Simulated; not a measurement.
Unnamed-code run on CuZn (Pm-3m, 2 atoms in the cell): self-consistent single point.

Level of theory: PBEsol, harder PAW files (source: dft) made with PBE (plane waves; the unnamed code).

```yaml
crystal:
  lattice:
    - [2.99779, 0.00000, 0.00000]
    - [0.00000, 2.99779, 0.00000]
    - [0.00000, 0.00000, 2.99779]
  atoms:
    - { symbol: Zn, position: [0.50000, 0.50000, 0.50000] }
    - { symbol: Cu, position: [0.00000, 0.00000, 0.00000] }
```

Reference input (self-consistent single point, DFT, PBEsol, plane waves, harder PAW files (source: dft) made with PBE): basis.ecutwfc = 700 eV; kpoints.mp_grid.grid = 7 7 7; kpoints.mp_grid.shift = 0.5 0.5 0.5; hamiltonian.xc = pbesol; hamiltonian.pseudopotentials = {kind: paw, source: dft}; scf.occupations.method = cold; scf.occupations.width = 0.1 eV. This run's input differs from it in these lines:

Input for the unnamed code:
```diff
@@ -17,3 +17,3 @@
 scf:
-  occupations: { method: cold, width: 0.1 eV }
+  occupations: { method: cold, width: 0.2 eV }
 output:
```

Log, with long lists cut:

```
SCF iter   1: F=—  HF=-14036.337790 eV  |F-HF|=—  |Δ(HF+E_count)|=         —  Δρ=2.79e-1  dr2=1.73e1  ethr=3.10e-3  ⟨swp⟩=5.1  Hψ=1843  notcnv=0
all-band conjugate gradients solve this SCF's bands
preconditioner: auto → none
SCF iter   2: F=—  HF=-14034.268836 eV  |F-HF|=—  |Δ(HF+E_count)|=    2.07e0  S|Δr|=    0.00e0  Δρ=9.64e-2  dr2=2.50e0  ethr=3.10e-3  ⟨swp⟩=2.5  Hψ=948  notcnv=0  defer=9
   [... lines left out ...]
SCF iter   7: F=—  HF=-14033.851917 eV  |F-HF|=—  |Δ(HF+E_count)|=   3.08e-5  S|Δr|=    0.00e0  Δρ=2.60e-4  dr2=1.74e-5  ethr=3.96e-7  ⟨swp⟩=1.4  Hψ=484  notcnv=0  defer=10
SCF iter   8: F=—  HF=-14033.851919 eV  |F-HF|=—  |Δ(HF+E_count)|=   2.57e-6  S|Δr|=    0.00e0  Δρ=5.19e-5  dr2=7.06e-7  ethr=4.46e-8  ⟨swp⟩=1.9  Hψ=534  notcnv=0  defer=10
SCF iter   9: F=-14033.851919 eV  HF=-14033.851919 eV  |F-HF|=6.10e-9  |Δ(HF+E_count)|=   1.34e-7  S|Δr|=    0.00e0  Δρ=4.82e-6  dr2=5.98e-9  ethr=2.56e-10  ⟨swp⟩=6.8  Hψ=2247  notcnv=0
SCF 1 converged in 9 iterations: F = -14033.851919 eV  dr2 = 5.98e-9
Stability not checked (fill_not_monotonic)
Free energy (F): -14033.851919 eV
Internal energy: -14033.854787 eV  (E = F + TS)
E sigma→0 (E₀):  -14033.852875 eV
Entropy (-TS):   0.002868 eV (1.434 meV/atom)
Fermi energy:    15.014815 eV
--- Forces (eV/Å), atoms counted from 1 ---
  atom   1  Zn     0.00000000    -0.00000000     0.00000000
  atom   2  Cu    -0.00000000     0.00000000    -0.00000000
--- Stress (GPa, compression-positive) ---
       -9.797583       0.000000       0.000000
       -0.000000      -9.797583       0.000000
        0.000000       0.000000      -9.797583
  P = ⅓ Tr σ = -9.7976 GPa (-97.976 kbar)
  The stress holds the Pulay correction. Without it, at fixed plane waves, as pw.x and ABINIT print it: P = -9.8035 GPa
```

The run converged in 9 iterations. Against the reference run the free energy is nearly the same (within 1 meV/atom) and the pressure goes from -9.93 to -9.80 GPa.

The starting cell has typed, rounded lattice constants, without a prior relaxation at this level. Its lattice was rescaled by a random factor within 2.5 % of one. Spin polarisation is off. With a pressure of about -10 GPa the cell is away from its equilibrium volume at this level. The unnamed code's pressure includes its estimate of the finite-basis (Pulay) stress.
